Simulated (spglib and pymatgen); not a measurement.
## Cs2RbYBr6 structure problem

```cif
data_Br24Cs8Rb4Y4
_chemical_formula_sum 'Cs8 Rb4 Y4 Br24'
_space_group_name_H-M_alt 'Fm-3m'
_space_group_IT_number 225
_space_group_name_Hall '-F 4 2 3'
_cell_length_a 12.17225
_cell_length_b 12.17225
_cell_length_c 12.17225
_cell_angle_alpha 90.000
_cell_angle_beta 90.000
_cell_angle_gamma 90.000
loop_
_atom_site_label
_atom_site_type_symbol
_atom_site_symmetry_multiplicity
_atom_site_Wyckoff_symbol
_atom_site_fract_x
_atom_site_fract_y
_atom_site_fract_z
_atom_site_occupancy
Cs1 Cs 8 c 0.25000 0.25000 0.25000 1
Rb1 Rb 4 b 0.50000 0.50000 0.50000 1
Y1 Y 4 a 0.00000 0.00000 0.00000 1
Br1 Br 24 e 0.00000 0.00000 0.23006 1
```

Question: With the formal charges Cs +1, Rb +1, Y +3, Br -1, give the electrostatic site potentials and the Ewald energy per formula unit.

Answer: Ewald energy -66.40 eV per Cs2RbYBr6 (-6407 kJ/mol). Potentials: Cs (8c) -6.35 V, Rb (4b) -8.93 V, Y (4a) -20.74 V, Br (24e) 8.16 V (zero of potential: the cell average). This is the point-charge term alone, without repulsion, polarisation or covalency.

Coordinates from mp-1112113 of the Materials Project (computed, not measured). Worked out with spglib and pymatgen to 0.01 Å.
